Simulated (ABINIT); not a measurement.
ABINIT run on Sc (P-3m1, 2 atoms in the cell): self-consistent single point.

Method: PBE, norm-conserving pseudopotentials (PseudoDojo nc-sr-05 PBE standard) (plane waves; ABINIT).

```
CELL_PARAMETERS angstrom
      1.65996    -2.87514     0.00000
      1.65996     2.87514     0.00000
      0.00000     0.00000     5.28581
ATOMIC_POSITIONS crystal
  Sc 0.33333 0.66667 0.25946
  Sc 0.66667 0.33333 0.75000
```

Reference input (self-consistent single point, DFT, PBE, plane waves, norm-conserving pseudopotentials (PseudoDojo nc-sr-05 PBE standard)): pseudos = [Sc.upf]; ecut = 39 Ha; ixc = 11; occopt = 3; tsmear = 0.00367493 Ha; ngkpt = 5 5 3; nshiftk = 1; shiftk = 0 0 0; potentials = PseudoDojo nc-sr-05 PBE standard; nband = 16; kptopt = 2; nstep = 60. This run's input differs from it in these lines:

```diff
@@ -26,3 +26,4 @@
 nstep 60
-tolvrs 1.0e-11
+tolwfr 1.0e-16
+nbdbuf 2
 prtwf 0
```

The program printed (abridged):

```
--- !BeginCycle
solver: {iscf: 7, nstep: 60, nline: 4, wfoptalg: 0, }
tolerances: {tolwfr: 1.00E-16, }
...

     iter   Etot(hartree)      deltaE(h)  residm     vres2
 ETOT  1  -96.707879243224    -9.671E+01 7.622E-02 5.137E+01
 ETOT  2  -96.785556871732    -7.768E-02 4.629E-03 2.547E+01
 ETOT  3  -96.789624193918    -4.067E-03 1.287E-03 9.131E+00
 ETOT  4  -96.790312386222    -6.882E-04 7.680E-04 1.299E+00
 ETOT  5  -96.790440461957    -1.281E-04 3.809E-04 1.355E-02
   [... 51 lines left out ...]
 ETOT 57  -96.790445470737     2.842E-13 2.996E-10 3.688E-18
 ETOT 58  -96.790445470737    -2.416E-13 1.630E-10 4.672E-18
 ETOT 59  -96.790445470737     5.258E-13 1.769E-10 8.372E-19
 ETOT 60  -96.790445470737     7.105E-14 9.649E-11 1.074E-18

 Cartesian components of stress tensor (hartree/bohr^3)
  sigma(1 1)=  1.14845784E-05  sigma(3 2)= -3.29781481E-11
  sigma(2 2)=  1.14845320E-05  sigma(3 1)=  3.51627502E-11
  sigma(3 3)=  4.91034361E-05  sigma(2 1)=  3.24849239E-11
 scprqt:  WARNING -
  nstep=   60 was not enough SCF cycles to converge;
  maximum residual=  9.649E-11 exceeds tolwfr=  1.000E-16

 ----iterations are completed or convergence reached----

 reduced coordinates (array xred) for    2 atoms
       0.333333333300      0.666666666700      0.259459000000
       0.666666666700      0.333333333300      0.750000000000
   [... lines left out ...]
 Fermi (or HOMO) energy (hartree) =   0.25080   Average Vxc (hartree)=  -0.36156
 Fermi (or HOMO) energy (eV) =   6.82457   Average Vxc (eV)=  -9.83856
   [... lines left out ...]
 prteigrs : prtvol=0 or 1, do not print more k-points.

--- !EnergyTerms
kinetic             :  3.54698265622974E+01
hartree             :  2.13167722271651E+01
xc                  : -1.61638439950426E+01
Ewald energy        : -6.30307891721651E+01
psp_core            :  1.74206988548299E+00
local_psp           : -8.08590474651490E+01
non_local_psp       :  4.74034203588207E+00
internal            : -9.67846699215292E+01
'-kT*entropy'       : -5.77554920735465E-03
total_energy        : -9.67904454707366E+01
total_energy_eV     : -2.63380196568461E+03
band_energy         : -1.43988978248965E+01
...

-Cartesian components of stress tensor (GPa)         [Pressure= -7.0682E-01 GPa]
- sigma(1 1)=  3.37887905E-01  sigma(3 2)= -9.70250452E-07
- sigma(2 2)=  3.37886541E-01  sigma(3 1)=  1.03452365E-06
- sigma(3 3)=  1.44467272E+00  sigma(2 1)=  9.55739297E-07

 Calculation completed.
```

The run ended unconverged after 60 iterations. 

The starting cell has typed, rounded lattice constants, without a prior relaxation at this level. Its lattice was rescaled by up to half a per cent. One atom was moved a little off its site on purpose.

Cost on one core of a shared machine: roughly 3 min.
